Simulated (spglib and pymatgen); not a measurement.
**LiNiO2 structure problem**

Given:

```yaml
crystal:
  lattice:
    - [2.55694, -1.38413, 0.00000]
    - [2.55694, 1.38413, 0.00000]
    - [-1.92904, 0.00000, 4.68472]
  atoms:
    - { symbol: Li, position: [0.50000, 0.50000, 0.50000] }
    - { symbol: Ni, position: [0.00000, 0.00000, 0.00000] }
    - { symbol: O, position: [0.72761, 0.72761, 0.22606] }
    - { symbol: O, position: [0.27239, 0.27239, 0.77394] }
```

What is the symmetry of this crystal? Give space group, standard cell and sites.

Monoclinic, point group 2/m, Pearson symbol mS8; the primitive cell holds 4 atoms. Sites, in one of the equivalent choices of origin:

Space group C2/m (No. 12); a = 5.114 Å, b = 2.768 Å, c = 5.066 Å, α = 90.00°, β = 112.38°, γ = 90.00°

| atom | site | symmetry | x | y | z |
|---|---|---|---|---|---|
| Li | 2d | 2/m | 0.0000 | 0.5000 | 0.5000 |
| Ni | 2a | 2/m | 0.0000 | 0.0000 | 0.0000 |
| O | 4i | m | 0.2276 | 0.5000 | 0.2261 |

The structure is the DFT-relaxed one (GGA, GGA+U or r2SCAN) of Materials Project entry mp-865631. By spglib and pymatgen, symprec 0.01 Å.
